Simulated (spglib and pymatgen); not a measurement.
```cif
data_Rh8Si12Y12
_chemical_formula_sum 'Y12 Si12 Rh8'
_space_group_name_H-M_alt 'Cmcm'
_space_group_IT_number 63
_space_group_name_Hall '-C 2c 2'
_cell_length_a 4.17803
_cell_length_b 10.65883
_cell_length_c 13.74512
_cell_angle_alpha 90.000
_cell_angle_beta 90.000
_cell_angle_gamma 90.000
loop_
_atom_site_label
_atom_site_type_symbol
_atom_site_symmetry_multiplicity
_atom_site_Wyckoff_symbol
_atom_site_fract_x
_atom_site_fract_y
_atom_site_fract_z
_atom_site_occupancy
Y1 Y 8 f 0.00000 0.08001 0.61379 1
Y2 Y 4 c 0.00000 0.64382 0.25000 1
Si1 Si 8 f 0.00000 0.61138 0.03937 1
Si2 Si 4 c 0.00000 0.33529 0.25000 1
Rh1 Rh 8 f 0.00000 0.21399 0.07983 1
```

Which lines does a powder of this crystal give with Cu Kα radiation (λ = 1.54184 Å)?

Simulated powder pattern, Cu Kα, λ = 1.54184 Å (kinematic, ideal powder, no thermal factors, no anomalous dispersion; the 30 strongest lines at most, above 1 %, up to 2θ = 90°):

| 2θ (°) | d (Å) | I/Imax (%) | hkl |
|---|---|---|---|
| 12.88 | 6.873 | 21 | (002) |
| 16.63 | 5.329 | 31 | (020) |
| 22.86 | 3.890 | 16 | (110) |
| 26.33 | 3.385 | 18 | (112) |
| 30.14 | 2.965 | 48 | (113) |
| 33.75 | 2.656 | 90 | (131) |
| 34.28 | 2.616 | 28 | (041) |
| 34.84 | 2.575 | 97 | (114) |
| 35.65 | 2.518 | 31 | (132) |
| 36.79 | 2.443 | 32 | (025) |
| 38.64 | 2.330 | 100 | (133) |
| 39.11 | 2.303 | 37 | (043) |
| 39.33 | 2.291 | 39 | (006) |
| 42.52 | 2.126 | 23 | (134) |
| 42.97 | 2.105 | 13 | (026) |
| 43.31 | 2.089 | 59 | (200) |
| 56.36 | 1.632 | 13 | (241) |
| 58.03 | 1.589 | 15 | (137) |
| 58.10 | 1.588 | 17 | (225) |
| 58.38 | 1.581 | 9.5 | (047) |
| 58.49 | 1.578 | 10 | (064) |
| 59.76 | 1.547 | 20 | (243) |
| 59.92 | 1.544 | 21 | (206) |
| 65.21 | 1.431 | 26 | (170) |
| 65.68 | 1.422 | 17 | (119) |
| 73.98 | 1.281 | 10 | (314) |
| 74.47 | 1.274 | 9.8 | (158) |
| 75.50 | 1.259 | 9.6 | (264) |
| 76.33 | 1.248 | 13 | (333) |
| 78.89 | 1.213 | 18 | (176) |

Structure: Materials Project mp-1105749, relaxed with DFT. (spglib and pymatgen; tolerance 0.01 Å.)
